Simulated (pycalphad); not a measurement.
An equivalent pycalphad script:

```python
from pycalphad import Database, equilibrium, calculate, variables as v
import numpy as np
db = Database('COST507.tdb')
comps = ['ZN', 'CU', 'VA']
phases = ['BCC_B2', 'CUZN_GAMMA', 'FCC_A1', 'HCP_A3', 'HCP_ZN', 'LIQUID']
eq = equilibrium(db, comps, phases, {v.X('CU'): 0.0041, v.T: np.arange(850, 299, -10), v.P: 101325, v.N: 1}, output=['HM', 'SM'])
```

All values are pycalphad results on the COST 507 light-alloy database (1999) (1 atm), not direct measurements. These are 1990s assessments: newer ones move some temperatures and phases. Amounts are mole fractions of atoms. Diffusion is slow at the low end, where real alloys seldom reach equilibrium.

Results at three of the temperatures:

```
T = 620.00 K, P = 101325 Pa, N = 1 mol of atoms
G = -29476 J/mol, H = 8612 J/mol, S = 61.43 J/(mol K)  (SER reference)
chemical potentials (J/mol): Zn -29299, Cu -72453
phase             fraction      x(Zn)      x(Cu)
HCP_ZN              1.0000     0.9959     0.0041
```

```
T = 580.00 K, P = 101325 Pa, N = 1 mol of atoms
G = -27056 J/mol, H = 7473 J/mol, S = 59.53 J/(mol K)  (SER reference)
chemical potentials (J/mol): Zn -26887, Cu -68163
phase             fraction      x(Zn)      x(Cu)
HCP_ZN              1.0000     0.9959     0.0041
```

```
T = 530.00 K, P = 101325 Pa, N = 1 mol of atoms
G = -24142 J/mol, H = 6076 J/mol, S = 57.02 J/(mol K)  (SER reference)
chemical potentials (J/mol): Zn -23982, Cu -62904
phase             fraction      x(Zn)      x(Cu)
HCP_ZN              1.0000     0.9959     0.0041
```

Changes of the phase set, refined by bisection:

```csv
T (°C),phases above,phases below
420.1,LIQUID,HCP_ZN + LIQUID
419.9,HCP_ZN + LIQUID,HCP_ZN
151.3,HCP_ZN,HCP_A3 + HCP_ZN
```

HCP_A3 is hcp; HCP_ZN is hcp (Zn). In Cu-Zn the hcp model also describes the ε phase near CuZn₄.
